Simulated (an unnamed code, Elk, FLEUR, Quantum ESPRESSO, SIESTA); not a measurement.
## One structure in several programs: RbCl (Fm-3m, 2 atoms in the cell)

Self-consistent single point.

```
RbCl
1.0
    0.00000     3.29000     3.29000
    3.29000     0.00000     3.29000
    3.29000     3.29000     0.00000
Rb Cl
1 1
Direct
  0.00000   0.00000   0.00000
  0.50000   0.50000   0.50000
```

Shared settings, as the unnamed code writes them: kpoints.mp_grid.grid = 9 9 9; magnetization.spin_orbit = true; scf.occupations.method = fermi_dirac; scf.occupations.width = 0.0037 Ry. Potentials and cutoffs stand in the table.

```json
[
 {"code": "FLEUR", "model": "PBE, all-electron FLAPW (FLEUR), scalar-relativistic valence with spin-orbit coupling in second variation", "pressure (GPa)": "–", "gap on the mesh (eV)": "5.082", "cutoff": "Kmax 3.8 1/bohr"},
 {"code": "Elk", "model": "PBE, spin-orbit coupling in second variation, all-electron FP-LAPW, Elk's shipped species files, APW+lo basis with extra local orbitals", "pressure (GPa)": "–", "gap on the mesh (eV)": "4.939", "cutoff": "rgkmax 7.5"},
 {"code": "Quantum ESPRESSO", "model": "PBE, spin-orbit coupling, PseudoDojo fully relativistic norm-conserving (PBE) pseudopotentials", "pressure (GPa)": "0.87", "gap on the mesh (eV)": "4.957", "cutoff": "60 Ry"},
 {"code": "unnamed code", "model": "PBE with spin-orbit coupling, default PAW files", "pressure (GPa)": "0.87", "gap on the mesh (eV)": "4.958", "cutoff": "30.9 Ry"},
 {"code": "SIESTA", "model": "GGA PBE with spin-orbit coupling, numerical atomic orbitals DZP, PseudoDojo PBE fully relativistic norm-conserving potentials (rewritten from UPF to PSML)", "pressure (GPa)": "–", "gap on the mesh (eV)": "4.785", "cutoff": "grid 350 Ry"}
]
```

A dash marks a value that a program does not give, or that is left out as unsure.

Gaps are read on the mesh.

The spread over the programs that give each value: pressure within 0.00 GPa; gap on the mesh within 0.297 eV.

SIESTA uses small atom-centred bases, whose incompleteness enters pressures, forces and empty levels differently from a plane-wave cutoff. FLEUR and Elk treat all electrons, but the usual bases taken here (sphere radii, linearisation, local orbitals, empty states) were not tested for convergence, so the values are no reference for the others. In the gap, FLEUR (by 0.124) and SIESTA (by 0.173) lie more than 0.12 eV from the median of the plane-wave programs.

The starting cell has typed, rounded lattice constants, without a prior relaxation at this level.

Keys are those of the unnamed code.
